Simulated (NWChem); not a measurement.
|  | SMILES | formula | geometry optimised at |
|---|---|---|---|
| A | [NH2][Ga]([F])[Br] | GaNH2BrF | PBE0/def2-SVP |
| B | [CH3][AlH][GeH3] | CH7AlGe | PBE0/def2-SVP |
| C | O=[C](O)[GeH2][Cl] | CH3ClGeO2 | PBE0/def2-SVP |
| D | O=CSC | C2H4OS | PBE-D3(BJ)/def2-SVP |

Rank by dipole moment, lowest first, as NWChem gives it at B3LYP/pcseg-2. Flexible species stand in one conformer each, which need not be the lowest.

C (0.63 D), B (1.22 D), D (1.68 D), A (2.86 D)
